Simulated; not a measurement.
A self-consistent single point of Cs2ScAuI6 (P1, 10 atoms in the cell) with the unnamed code

Method of the run: LDA (PW92), default PAW files made with PBE (plane waves; the unnamed code).

This input was run:

Input for the unnamed code:
```yaml
crystal:
  lattice:
    - [0.00000000, 5.95905000, 5.95905000]
    - [5.95905000, 0.00000000, 5.95905000]
    - [5.95905000, 5.95905000, 0.00000000]
  atoms:
    - { symbol: Cs, position: [0.73464600, 0.75337600, 0.74902700] }
    - { symbol: Cs, position: [0.25298300, 0.25657300, 0.25546800] }
    - { symbol: Sc, position: [0.00031500, -0.01170800, 0.00802300] }
    - { symbol: Au, position: [0.50511500, 0.48472800, 0.50425400] }
    - { symbol: I, position: [0.75575000, 0.26026800, 0.23286100] }
    - { symbol: I, position: [0.23931600, 0.75810900, 0.75530500] }
    - { symbol: I, position: [0.24636600, 0.74309500, 0.25145900] }
    - { symbol: I, position: [0.76318200, 0.24899800, 0.75072200] }
    - { symbol: I, position: [0.23743600, 0.24959800, 0.75563600] }
    - { symbol: I, position: [0.76489100, 0.75696200, 0.23724500] }
kpoints:
  mp_grid: { grid: [2, 2, 2] }
hamiltonian:
  xc: lda
  pseudopotentials: { kind: paw }
scf:
  occupations: { method: fixed }
output:
  forces: true
  eigenvalues: true
  stress: true
```

The program printed (abridged):

```
WARN basis.ecutwfc = 420 eV, the default
WARN dft: RAYON_NUM_THREADS=1 ignored (pool sized by the plan → 1); use --threads N
Pseudopotentials: kind: paw
Pseudopotential: Cs, paw, valence charge 9
Pseudopotential: Sc, paw, valence charge 11
Pseudopotential: Au, paw, valence charge 19
Pseudopotential: I, paw, valence charge 17
Crystal: 10 atoms, lattice volume = 423.215 Å³
Basis set: ecut = 420 eV, 8363 PW (Γ)
Bands: 90, of which v1, the nominal top of the filled ones, is band 75 counted from 1 (74 counted from 0)
Symmetry: 1 space group operations
Space group: P1 (ITA 1), of the structure as read, at distance tolerance 7.5e-5 Å
k-points: 8
PAW frozen core: Cs, regenerated for the run's functional, and the local potential with it
PAW frozen core: Sc, regenerated for the run's functional, and the local potential with it
PAW frozen core: Au, regenerated for the run's functional, and the local potential with it
PAW frozen core: I, regenerated for the run's functional, and the local potential with it
Initial density: superposition of atomic densities (neutral atoms: chi_scale 0, normalization atom), corrected by the library's trained network
Initial wavefunctions: pseudopotential atomic-orbital guess
Eigensolver: davidson
Functional: x = slater, c = lda
SCF iter   1: F=—  HF=-70108.964916 eV  |F-HF|=—  |Δ(HF+E_count)|=         —  Δρ=3.98e-3  dr2=3.66e-2  ethr=1.77e-3  ⟨swp⟩=5.2  Hψ=2255  notcnv=0  defer=94
all-band conjugate gradients solve this SCF's bands
preconditioner: auto → Resta (q_TF=auto, 2.295 Å⁻¹)
SCF iter   2: F=—  HF=-70108.957984 eV  |F-HF|=—  |Δ(HF+E_count)|=   6.93e-3  Δρ=2.00e-3  dr2=8.91e-3  ethr=2.44e-5  ⟨swp⟩=3.0  Hψ=1180  notcnv=0  defer=104
SCF iter   3: F=—  HF=-70108.957566 eV  |F-HF|=—  |Δ(HF+E_count)|=   4.18e-4  Δρ=6.54e-4  dr2=3.01e-3  ethr=5.94e-6  ⟨swp⟩=3.5  Hψ=948  notcnv=0  defer=104
SCF iter   4: F=—  HF=-70108.957350 eV  |F-HF|=—  |Δ(HF+E_count)|=   2.16e-4  Δρ=2.30e-4  dr2=4.28e-4  ethr=2.01e-6  ⟨swp⟩=2.5  Hψ=1229  notcnv=0  defer=104
SCF iter   5: F=—  HF=-70108.957331 eV  |F-HF|=—  |Δ(HF+E_count)|=   1.91e-5  Δρ=7.38e-5  dr2=4.46e-5  ethr=2.85e-7  ⟨swp⟩=2.0  Hψ=824  notcnv=0  defer=104
SCF iter   6: F=—  HF=-70108.957579 eV  |F-HF|=—  |Δ(HF+E_count)|=   2.48e-4  Δρ=2.24e-5  dr2=4.47e-6  ethr=2.97e-8  ⟨swp⟩=2.0  Hψ=920  notcnv=0  defer=85
SCF iter   7: F=—  HF=-70108.957578 eV  |F-HF|=—  |Δ(HF+E_count)|=   4.05e-7  Δρ=6.33e-6  dr2=4.78e-7  ethr=2.98e-9  ⟨swp⟩=2.0  Hψ=1199  notcnv=0  defer=87
SCF iter   8: F=-70108.957578 eV  HF=-70108.957578 eV  |F-HF|=1.34e-8  |Δ(HF+E_count)|=   5.34e-8  Δρ=2.15e-6  dr2=3.35e-8  ethr=6.67e-11  ⟨swp⟩=19.4  Hψ=4539  notcnv=0
SCF 1 converged in 8 iterations: F = -70108.957578 eV  dr2 = 3.35e-8
SCF converged after 8 iterations
Free energy (F): -70108.957578 eV
Harris-Foulkes:  -70108.957578 eV  (|F-HF|=1.34e-8)
Internal energy: -70108.957578 eV  (E = F + TS)
E sigma→0 (E₀):  -70108.957578 eV
Fermi energy:    4.799485 eV
--- Per-component energies (eV) ---
  E_band       = -3126.463720
  E_kinetic    = 2286.974570
  E_local      = -18992.949636  (includes V_loc(G=0)·N_el)
  E_nonlocal   = -279.288297
  E_hartree    = 9168.384284
  E_xc         = -1436.196059
  E_vxc        = -1424.840431  (∫ρ·V_xc dr)
  E_paw        = -48101.600520  (= ΣΔE_a)
  E_vpaw       = -3053.125700  (= ΣTr[D̂ρ^β])
  E_aug_tail   = 0.001676  (compensation charges beyond the density's cutoff)
  E_ewald      = -12760.339639
  E_core_change = 6.056043  (= ΣΔE_core)
  E_smearing   = -0.000000  (= −TS)
  E_closure    = -0.000000  (closes the sum)
  Σ components = -70108.957578   (vs F -70108.957578, Δ=0.00e0)
--- Forces (eV/Å), atoms counted from 1 ---
  atom   1  Cs    -0.00236124     0.01797793     0.00925659
  atom   2  Cs    -0.00422501    -0.00920708    -0.00915581
  atom   3  Sc     0.02626978    -0.00288636     0.31193965
  atom   4  Au    -0.04355516     0.06415606    -0.13046687
  atom   5  I      0.03028656     0.04507138    -0.03661449
  atom   6  I     -0.12476688     0.01815654     0.06594876
  atom   7  I      0.04953380    -0.01262392     0.07376396
  atom   8  I      0.01231748    -0.16663402    -0.02867317
  atom   9  I     -0.03325853     0.08535239     0.02861793
  atom  10  I      0.08974870    -0.03937006    -0.28460777
  max |Σ_I F_I| component: 1.05e-5 eV/Å
--- Stress (GPa, compression-positive) ---
       -2.515284       0.020625      -0.079062
        0.020625      -2.602359       0.081427
       -0.079062       0.081427      -2.119282
  P = ⅓ Tr σ = -2.4123 GPa (-24.123 kbar)
  The stress holds the Pulay correction. Without it, at fixed plane waves, as pw.x and ABINIT print it: P = -2.4316 GPa
--- Band table (eV; the first three rows and the last of 8) ---
  k-point 0: bands = ["-99.0002", "-50.3777", "-50.3748", "-50.3612", "-44.7004", "-39.2671", "-39.2350", "-39.2346", "-39.2042", "-39.1863", "-39.1693", "-39.1670", "-39.1639", "-39.1630", "-39.1607", "-39.1483", "-39.1465", "-39.1413", "-39.1272", [...]
  k-point 1: bands = ["-99.0002", "-50.3777", "-50.3748", "-50.3612", "-44.7004", "-39.2671", "-39.2350", "-39.2345", "-39.2042", "-39.1863", "-39.1693", "-39.1670", "-39.1638", "-39.1630", "-39.1607", "-39.1483", "-39.1465", "-39.1413", "-39.1272", [...]
  k-point 2: bands = ["-99.0002", "-50.3777", "-50.3748", "-50.3612", "-44.7004", "-39.2671", "-39.2350", "-39.2345", "-39.2042", "-39.1863", "-39.1693", "-39.1670", "-39.1638", "-39.1630", "-39.1607", "-39.1483", "-39.1465", "-39.1413", "-39.1271", [...]
  k-point 7: bands = ["-99.0002", "-50.3777", "-50.3748", "-50.3612", "-44.7004", "-39.2671", "-39.2350", "-39.2345", "-39.2042", "-39.1863", "-39.1693", "-39.1670", "-39.1638", "-39.1630", "-39.1607", "-39.1483", "-39.1465", "-39.1413", "-39.1272", [...]
```

The run converged in 8 iterations.

The starting cell comes from a database of computed structures (which also holds hypothetical and non-ambient phases and stackings), without a prior relaxation at this level. Its atoms were displaced at random from the sites of space group no. 225. Spin-orbit coupling is off. The unnamed code's pressure includes its estimate of the finite-basis (Pulay) stress. Another mesh or the band path of this cell gives a smaller gap, so this value is not converged in the mesh.
